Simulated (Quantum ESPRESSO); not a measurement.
# Electric field gradients in KTaSO2 (changed cell)

```
CELL_PARAMETERS angstrom
      4.04360     0.00000     0.00000
      0.00000     4.90666     0.00000
      0.00000     0.00000     4.04360
ATOMIC_POSITIONS crystal
  K  0.50000 0.50000 0.50000
  Ta 0.00000 0.00000 0.00000
  S  0.00000 0.50000 0.00000
  O  0.50000 0.00000 0.00000
  O  0.00000 0.00000 0.50000
```
The cell was made here from a computed Materials Project entry: one of 3 O replaced by S, cell and atoms relaxed (PBE without dispersion, pw.x of a modified build of Quantum ESPRESSO, symmetry kept). The parent is KTaO3 in Pm-3m. The swapped cell is a model, not a known phase. Stability against distortions was not tested. The run has no spin polarisation.

Computed: field gradients by PBE PAW (JTH datasets; density from pw.x of Quantum ESPRESSO, gradients reconstructed from it by a script), 22.5 Ha, k-mesh 6×6×6 through Γ.

```tsv
site	site symmetry	Vzz (10²¹ V/m²)	η_Q	∣C_Q∣ (MHz)
K (atom 1)	4/mmm	3.10	0.00	4.39 (³⁹K)
Ta (atom 2)	4/mmm	34.19	0.00	2620 (¹⁸¹Ta)
S (atom 3)	4/mmm	8.01	0.00	13.1 (³³S)
O (atoms 4, 5)	mmm	-3.17	0.11	1.97 (¹⁷O)
```

Quadrupole moments taken as inputs (sizes, barn, from the tables of PySCF and pymatgen): ³⁹K 0.0585, ¹⁸¹Ta 3.17, ³³S 0.0678, ¹⁷O 0.0256.

Principal values are ordered |Vxx| ≤ |Vyy| ≤ |Vzz|, η = (Vxx − Vyy)/Vzz, and C_Q = eQVzz/h is given by its size. Cores are frozen. Against all-electron runs on small test molecules, this scheme's |Vzz| missed by +10 % on K, −3 % on S, −2 to +6 % on O. Ta had no test against all-electron runs. Spin–orbit coupling is left out, a limit on Ta.
